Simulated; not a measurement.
Gas-phase reaction R1 → P1 + P2, each structure at its B3LYP-D3(BJ)/def2-TZVP stationary point, reached from a drawn start (curvature not checked).
R1, H3Ti (SMILES [TiH3]) (charge 0, multiplicity 2):
```xyz
4

Ti    -0.0009    -0.0007    -0.1612
H      1.7169    -0.0097     0.0447
H     -0.8495     1.4920     0.0519
H     -0.8665    -1.4816     0.0648
```
P1, H2Ti (SMILES [TiH2]) (charge 0, multiplicity 3, Z-matrix in Å and degrees):
```
Ti
H 1 1.7571
H 1 1.7571 2 121.99
```
P2: H atom, charge 0, multiplicity 2.

P less R. No zero-point or thermal terms; open shells are unrestricted; no spin–orbit coupling. The spin states of the d-block species are the ones drawn and need not be the lowest.

Cores are frozen in the correlated methods.

Run with an electronic-structure code. All values are computed, each at the level named.

Total energies in hartree:

| structure | PBE/def2-TZVPP | PBE0/def2-TZVPP | CCSD(T)/def2-TZVPP |
|---|---|---|---|
| R1 | -850.913734 | -850.936977 | -850.228520 |
| P1 | -850.314675 | -850.343174 | -849.631397 |
| P2 | -0.499616 | -0.501036 | -0.499810 |

Question: Work out the reaction energy at each level in kcal/mol (1 hartree = 627.50947 kcal/mol), and say how far PBE/def2-TZVPP lies from CCSD(T)/def2-TZVPP.

Answer: 
- PBE/def2-TZVPP: (-850.314675) + (-0.499616) − (-850.913734) = 0.099443 hartree = 62.40 kcal/mol
- PBE0/def2-TZVPP: (-850.343174) + (-0.501036) − (-850.936977) = 0.092767 hartree = 58.21 kcal/mol
- CCSD(T)/def2-TZVPP: (-849.631397) + (-0.499810) − (-850.228520) = 0.097313 hartree = 61.06 kcal/mol
PBE/def2-TZVPP less CCSD(T)/def2-TZVPP: 1.34 kcal/mol. CCSD(T)/def2-TZVPP is the level counted from, the highest shown, and no exact or measured value.
